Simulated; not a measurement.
Consider the energy of the reaction as written. Reaction: 4 cell B → cell A. Negative: the products are lower in energy.

Cell A: a slab of composition Pt4Se8, 12 atoms, hexagonal cell of 3.73 Å (12.0 Å²), symmetry P-3m1, 17.4 Å thick under 16 Å of vacuum, in-plane vectors held at the given values, so it may be strained; planes from bottom to top: (Se | Pt | Se) × 4; a model cell; partly filled levels (a metallic host or states in the gap) with PBE; spin state with PBE: run without spin, k-point mesh 9×9×1.
```xyz
12
Lattice="3.7278 0.0000 0.0000 -1.8639 3.2284 0.0000 0.0000 0.0000 33.6599" Properties=species:S:1:pos:R:3 pbc="T T T"
Pt     0.0000     0.0000     9.4573
Se     0.0000     2.1522    10.7488
Se     1.8639     1.0761     8.1303
Pt     0.0000     0.0000    14.3833
Se     0.0000     2.1522    15.6888
Se     1.8639     1.0761    13.0783
Pt     0.0000     0.0000    19.2766
Se     0.0000     2.1522    20.5816
Se     1.8639     1.0761    17.9711
Pt     0.0000     0.0000    24.2026
Se     0.0000     2.1522    25.5296
Se     1.8639     1.0761    22.9111
```

Cell B: a sheet of composition PtSe2, 3 atoms, hexagonal cell of 3.71 Å (11.9 Å²), symmetry P-3m1, 2.6 Å thick under 16 Å of vacuum, in-plane vectors relaxed; planes from bottom to top: Se | Pt | Se; a model cell; spin state with PBE: run without spin, k-point mesh 12×12×1.
```
CELL_PARAMETERS angstrom
      3.70756     0.00000     0.00000
     -1.85378     3.21084     0.00000
      0.00000     0.00000    18.56596
ATOMIC_POSITIONS crystal
  Pt 0.00000 0.00000 0.50000
  Se 0.33333 0.66667 0.57133
  Se 0.66667 0.33333 0.42867
```

Plane-wave PAW calculations with the program, its PAW set soft_1, cutoff 420 eV, 500 eV for r2SCAN. The structures are at rest with PBE+D3(BJ), within the held lattices; other levels are single points on them. HSE06 runs on coarser k-point meshes, mended by the PBE difference between the two meshes. Neutral cells; Fermi-Dirac smearing of at most 0.05 eV in the solids, energies taken to zero width. The lattices are those relaxed with PBE+D3(BJ) or held as stated, so at other levels the solids can be strained, which adds to the spread. A dispersion term (D3(BJ), or D4 for r2SCAN) was computed beside these levels and is taken off wherever the name lacks it. Static lattices, no vibrational contributions. No structure search was made; lower ones may exist. Spin-orbit coupling is left out. No correction for cell size. Cell A has symmetry P-3m1 and got no random move, so less symmetric positions, which may lie lower, weren't tried. Cell B has symmetry P-3m1 and got no random move, so less symmetric positions, which may lie lower, weren't tried.

**Question.** What is the computed value (r2SCAN+D4)?

**Answer.** -0.56 eV, for 4 cell B → cell A.

**Question.** What do the other levels give, and how wide is the spread?

**Answer.** 
| Method | value (eV) | less r2SCAN+D4 |
|---|---|---|
| PBE | 0.31 | 0.87 |
| PBE+D3(BJ) | -1.37 | -0.81 |
| r2SCAN | 0.14 | 0.70 |
| HSE06 | 0.40 | 0.96 |

The levels span 1.77 eV, from PBE+D3(BJ) (-1.37) to HSE06 (0.40). They disagree on the sign.
